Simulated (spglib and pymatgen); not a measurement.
Total pair distribution g(r) of the ideal crystal, all pairs weighted alike, broadened by a Gaussian of σ = 0.08 Å:

```tsv
r (Å)	g(r)
1.4	0.00
1.5	0.01
1.6	0.19
1.7	1.43
1.8	2.52
1.9	1.06
2.0	0.10
2.1	0.01
2.2	0.13
2.3	0.93
2.4	1.45
2.5	0.59
2.6	0.61
2.7	1.07
2.8	1.70
2.9	2.13
3.0	1.55
3.1	0.97
3.2	1.27
3.3	1.09
3.4	0.76
3.5	0.52
3.6	0.63
3.7	0.81
3.8	0.57
3.9	0.47
4.0	1.09
4.1	1.57
4.2	1.02
4.3	0.36
4.4	0.55
4.5	1.24
4.6	1.32
4.7	1.07
4.8	1.32
4.9	1.18
5.0	1.46
5.1	1.36
5.2	0.74
5.3	0.66
5.4	1.17
5.5	1.28
5.6	0.99
5.7	1.04
5.8	0.85
5.9	0.67
6.0	0.78
```

Question: Pick the candidate that matches the pair distribution.
A) TmMoClO4, C2/m (No. 12), a = 10.2168 Å, b = 7.2414 Å, c = 6.8760 Å, α = γ = 90.00°, β = 107.54°
B) Ba2SmMoO6, I4/m (No. 87), a = b = 6.1266 Å, c = 8.5132 Å, α = β = γ = 90.00°
C) Sm2Ta2Cl2O7, C2/m (No. 12), a = 15.4628 Å, b = 3.9371 Å, c = 6.9209 Å, α = γ = 90.00°, β = 113.95°
D) SmMoClO4, C2/m (No. 12), a = 10.4693 Å, b = 7.4762 Å, c = 7.0065 Å, α = γ = 90.00°, β = 106.81°

Answer: D, SmMoClO4, C2/m (No. 12), a = 10.4693 Å, b = 7.4762 Å, c = 7.0065 Å, α = γ = 90.00°, β = 106.81°

Other candidates: Ba2SmMoO6, DFT-relaxed, Materials Project mp-1095110; TmMoClO4, DFT-relaxed, Materials Project mp-559178; Sm2Ta2Cl2O7, DFT-relaxed, Materials Project mp-554623.

The structure is the DFT-relaxed one (GGA, GGA+U or r2SCAN) of Materials Project entry mp-558997. Worked out with spglib and pymatgen to 0.01 Å.
